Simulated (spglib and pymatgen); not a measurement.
GdCu5: a form to analyse

This cell was written in a non-standard basis with a shifted origin.

```cif
data_Cu5Gd
_chemical_formula_sum 'Cu5 Gd1'
_space_group_name_H-M_alt 'P 1'
_space_group_IT_number 1
_cell_length_a 9.58352
_cell_length_b 5.01571
_cell_length_c 5.01571
_cell_angle_alpha 120.000
_cell_angle_beta 90.000
_cell_angle_gamma 38.274
loop_
_space_group_symop_operation_xyz
  'x, y, z'
loop_
_atom_site_label
_atom_site_type_symbol
_atom_site_fract_x
_atom_site_fract_y
_atom_site_fract_z
_atom_site_occupancy
Cu1 Cu 0.14727 0.48556 0.61225 1
Cu2 Cu 0.14727 0.48556 0.11225 1
Cu3 Cu 0.64727 0.65222 0.94558 1
Cu4 Cu 0.14727 0.98556 0.61225 1
Cu5 Cu 0.64727 0.31889 0.27891 1
Gd1 Gd 0.64727 0.98556 0.61225 1
```

**Question.** What is the symmetry of this crystal? Give space group, standard cell and sites.

**Answer.** Hexagonal, point group 6/mmm, Pearson symbol hP6; the primitive cell holds 6 atoms. Sites, in one of the equivalent choices of origin:

Space group P6/mmm (No. 191); a = b = 5.016 Å, c = 4.046 Å, α = β = 90.00°, γ = 120.00°

| atom | site | symmetry | x | y | z |
|---|---|---|---|---|---|
| Gd | 1a | 6/mmm | 0.0000 | 0.0000 | 0.0000 |
| Cu | 3g | mmm | 0.5000 | 0.5000 | 0.5000 |
| Cu | 2c | -6m2 | 0.3333 | 0.6667 | 0.0000 |

Structure: Materials Project mp-636253, relaxed with DFT. By spglib and pymatgen, symprec 0.01 Å.
